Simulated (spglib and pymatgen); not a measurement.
Simulated powder pattern, Cu Kα, λ = 1.54184 Å (kinematic, ideal powder, no thermal factors, no anomalous dispersion; the 14 strongest lines at most, above 1 %, up to 2θ = 90°):

```tsv
2θ (°)	I/Imax (%)
17.94	39
29.51	100
34.75	22
42.22	19
46.22	9.8
52.35	39
55.79	7.5
61.24	12
64.37	7.2
69.42	17
77.19	4.1
80.03	3.9
84.72	20
87.51	4.8
```

Pick the candidate that matches the pattern.
A) Rb2Te, Fm-3m (No. 225), a = b = c = 8.5622 Å, α = β = γ = 90.00°
B) MgTe, P6₃mc (No. 186), a = b = 4.5902 Å, c = 7.4378 Å, α = β = 90.00°, γ = 120.00°
C) CdTe, F-43m (No. 216), a = b = c = 6.5642 Å, α = β = γ = 90.00°
D) Rb2Te5, C2/m (No. 12), a = 11.7360 Å, b = 9.2724 Å, c = 5.8087 Å, α = γ = 90.00°, β = 116.96°

A, Rb2Te, Fm-3m (No. 225), a = b = c = 8.5622 Å, α = β = γ = 90.00°

Other candidates: CdTe, DFT-relaxed, Materials Project mp-406; Rb2Te5, DFT-relaxed, Materials Project mp-31002; MgTe, DFT-relaxed, Materials Project mp-1039.

The structure is the DFT-relaxed one (GGA, GGA+U or r2SCAN) of Materials Project entry mp-441. Analysis: spglib and pymatgen, 0.01 Å.
